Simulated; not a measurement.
Band structure of NaMg6Al (P1, 8 atoms in the cell).

```
NaMg6Al
1.0
    5.11332     0.00000     0.00000
    0.00000     3.19550     5.58166
    0.00000    -3.19550     5.58166
Na Mg Al
1 6 1
Direct
  0.49883   0.66208   0.66830
  0.50416   0.66736   0.16296
  0.49977   0.16982   0.66740
  0.99216   0.83686   0.32620
  0.99640   0.32944   0.84047
  0.99748   0.33053   0.33147
  0.00505   0.83572   0.83642
  0.50614   0.16818   0.16676
```

Method: PBEsol, PAW files made with PBE (plane waves).

Settings: kpoints.mp_grid.grid = 3 3 3; hamiltonian.xc = pbesol; hamiltonian.pseudopotentials = {kind: paw} (the program's default PAW files); scf.occupations.method = gaussian; scf.occupations.width = 0.0073 Ry; kpoints.band_path.npoints = 8.

The starting cell comes from a database of computed structures (which also holds hypothetical and non-ambient phases and stackings), without a prior relaxation at this level. Its atoms were displaced at random from the sites of space group no. 38.

Levels in eV from the Fermi level, bands 33 to 40:
```tsv
point	33	34	35	36	37	38	39	40
Γ	-2.07	-1.75	-1.64	-1.58	-0.70	1.86	2.76	2.83
X	-0.77	-0.74	-0.63	-0.07	0.11	0.51	0.59	0.88
S	-0.97	-0.44	-0.02	0.22	0.76	1.03	1.23	1.49
R	-2.16	-2.07	-1.83	-1.73	1.71	2.19	2.40	2.61
A	-3.55	-3.08	0.16	0.20	0.59	0.73	1.57	1.59
Z	-1.47	-1.10	-1.04	-0.79	-0.43	-0.37	-0.36	-0.33
Y	-0.75	-0.45	-0.32	-0.11	0.90	1.05	1.28	1.30
X1	-0.77	-0.74	-0.63	-0.07	0.11	0.51	0.59	0.88
A1	-3.55	-3.08	0.16	0.20	0.59	0.73	1.57	1.59
T	-1.94	-1.85	-1.82	-1.38	1.89	2.22	2.32	2.41
```

Bands cross the Fermi level along this path, so the cell is metallic at this level.

Keys are those of the program.
